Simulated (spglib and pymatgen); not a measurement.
This cell was written in a non-standard basis with a shifted origin.

```cif
data_F12Nd12O6Se6
_chemical_formula_sum 'F12 Nd12 O6 Se6'
_space_group_name_H-M_alt 'P 1'
_space_group_IT_number 1
_cell_length_a 13.92576
_cell_length_b 14.46376
_cell_length_c 3.90813
_cell_angle_alpha 74.324
_cell_angle_beta 90.000
_cell_angle_gamma 61.223
loop_
_space_group_symop_operation_xyz
  'x, y, z'
loop_
_atom_site_label
_atom_site_type_symbol
_atom_site_fract_x
_atom_site_fract_y
_atom_site_fract_z
_atom_site_occupancy
F1 F 0.05720 0.19346 0.94784 1
F2 F 0.84989 0.23101 0.91029 1
F3 F 0.91768 0.91499 0.72631 1
F4 F 0.23370 0.66676 0.47454 1
F5 F 0.37659 0.88081 0.26049 1
F6 F 0.27462 0.77210 0.86920 1
F7 F 0.09812 0.29880 0.34250 1
F8 F 0.06394 0.87407 0.26723 1
F9 F 0.95523 0.08475 0.55655 1
F10 F 0.41414 0.05057 0.09073 1
F11 F 0.26788 0.09149 0.54981 1
F12 F 0.48193 0.73455 0.90675 1
Nd1 Nd 0.76884 0.86418 0.77712 1
Nd2 Nd 0.87619 0.03779 0.10351 1
Nd3 Nd 0.45563 0.92777 0.71353 1
Nd4 Nd 0.11090 0.74807 0.89323 1
Nd5 Nd 0.28451 0.46711 0.67419 1
Nd6 Nd 0.40062 0.69306 0.44824 1
Nd7 Nd 0.22092 0.21749 0.92381 1
Nd8 Nd 0.93120 0.27250 0.36880 1
Nd9 Nd 0.65024 0.37985 0.76145 1
Nd10 Nd 0.56298 0.10138 0.03992 1
Nd11 Nd 0.04731 0.49845 0.14285 1
Nd12 Nd 0.68158 0.58571 0.05559 1
O1 O 0.57863 0.99769 0.64361 1
O2 O 0.18082 0.55515 0.08615 1
O3 O 0.75319 0.96787 0.17343 1
O4 O 0.73828 0.39550 0.24580 1
O5 O 0.15100 0.41041 0.73089 1
O6 O 0.59354 0.57006 0.57124 1
Se1 Se 0.67872 0.18810 0.45320 1
Se2 Se 0.37123 0.26465 0.37665 1
Se3 Se 0.96059 0.70091 0.44039 1
Se4 Se 0.88404 0.46997 0.67133 1
Se5 Se 0.65310 0.77746 0.36384 1
Se6 Se 0.44778 0.49559 0.14571 1
```

Problem. Determine the space group and list the independent atoms.

Solution. Hexagonal, point group 6/m, Pearson symbol hP36; the primitive cell holds 36 atoms. Sites, in one of the equivalent choices of origin:

Space group P6₃/m (No. 176); a = 13.9258 Å, b = 13.9258 Å, c = 3.9081 Å, α = 90.00°, β = 90.00°, γ = 120.00°

| atom | site | symmetry | x | y | z |
|---|---|---|---|---|---|
| Nd | 6h | m.. | 0.1186 | 0.6029 | 0.2500 |
| Nd | 6h | m.. | 0.0550 | 0.2897 | 0.2500 |
| Se | 6h | m.. | 0.4872 | 0.2819 | 0.2500 |
| O | 6h | m.. | 0.4276 | 0.0149 | 0.2500 |
| F | 6h | m.. | 0.2107 | 0.1087 | 0.2500 |
| F | 6h | m.. | 0.2482 | 0.3160 | 0.2500 |

Coordinates from mp-1194517 of the Materials Project (computed, not measured). By spglib and pymatgen, symprec 0.01 Å.
